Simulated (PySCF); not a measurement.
Computed shifts of a molecule C2H4F2OSi, PBE/pcSseg-1 in PySCF, GIAO, gas phase, atoms alike by connectivity averaged where their shifts nearly agree, in ppm (number of nuclei): ¹³C: 235.0 (1), 122.1 (1). ²⁹Si: -94.4 (1). ¹⁹F: -157.4 (2). ¹H: 5.42 (1), 4.47 (3). References: ¹⁷O against H2O (σ = 334.3 ppm); ¹³C against TMS (σ = 182.0 ppm); ²⁹Si against TMS (σ = 335.4 ppm); ¹⁹F against CFCl3 (σ = 133.6 ppm); ¹H against TMS (σ = 31.49 ppm), references at their B3LYP-D3(BJ)/def2-TZVP geometries, non-relativistic. Geometry optimised at B3LYP-D3(BJ)/def2-SVP. The values are those of a single conformer.

Identify the compound among the candidates.
A. O=C([SiH3])C(F)F
B. C=CO[SiH](F)F
C. O=CC(F)(F)[SiH3]
D. F/C=C\O[SiH2]F

A, O=C([SiH3])C(F)F
